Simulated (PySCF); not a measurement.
Precursor series Nb Cl-OH. Isolated molecules, 0 K electronic values unless said otherwise. One relaxed conformer stands for each flexible species; it need not be the lowest.

Method: PBE-D3(BJ)/def2-TZVP // BP86-D3(BJ)/def2-SVP (PySCF). All candidates: neutral, multiplicity 1. 

| Property | Result |
|---|---|
| LUMO | -5.03 eV |
| HOMO | -7.85 eV |
| HOMO–LUMO gap | 2.82 eV |

Q: Say which member has these values.
A. [Nb(Cl)(OH)4]
B. [Nb(Cl)3(OH)2]
C. [Nb(Cl)5]
D. [Nb(OH)5]

A: C, [Nb(Cl)5]. The others give [Nb(Cl)(OH)4]: -3.25 eV, -6.97 eV, 3.72 eV; [Nb(Cl)3(OH)2]: -3.46 eV, -7.39 eV, 3.93 eV; [Nb(OH)5]: -2.52 eV, -6.93 eV, 4.42 eV
